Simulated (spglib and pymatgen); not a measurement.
## Ni₃Se₂ in R32

Space group R32, hexagonal axes (No. 155); a = b = 5.9849 Å, c = 7.1958 Å, α = β = 90.00°, γ = 120.00°

| atom | site | symmetry | x | y | z |
|---|---|---|---|---|---|
| Ni | 9d | .2 | 0.0000 | 0.2468 | 0.0000 |
| Se | 6c | 3. | 0.0000 | 0.0000 | 0.2579 |

### Question
List all atoms of the conventional cell.

### Answer
15 atoms, in fractional coordinates:

| atom | x | y | z |
|---|---|---|---|
| Ni | 0.0000 | 0.2468 | 0.0000 |
| Ni | 0.0865 | 0.4199 | 0.6667 |
| Ni | 0.2468 | 0.0000 | 0.0000 |
| Ni | 0.3333 | 0.9135 | 0.6667 |
| Ni | 0.4199 | 0.0865 | 0.3333 |
| Ni | 0.5801 | 0.6667 | 0.6667 |
| Ni | 0.6667 | 0.5801 | 0.3333 |
| Ni | 0.7532 | 0.7532 | 0.0000 |
| Ni | 0.9135 | 0.3333 | 0.3333 |
| Se | 0.0000 | 0.0000 | 0.2579 |
| Se | 0.0000 | 0.0000 | 0.7421 |
| Se | 0.3333 | 0.6667 | 0.4088 |
| Se | 0.3333 | 0.6667 | 0.9246 |
| Se | 0.6667 | 0.3333 | 0.0754 |
| Se | 0.6667 | 0.3333 | 0.5912 |

Structure: Materials Project mp-2056, relaxed with DFT. By spglib and pymatgen, symprec 0.01 Å.
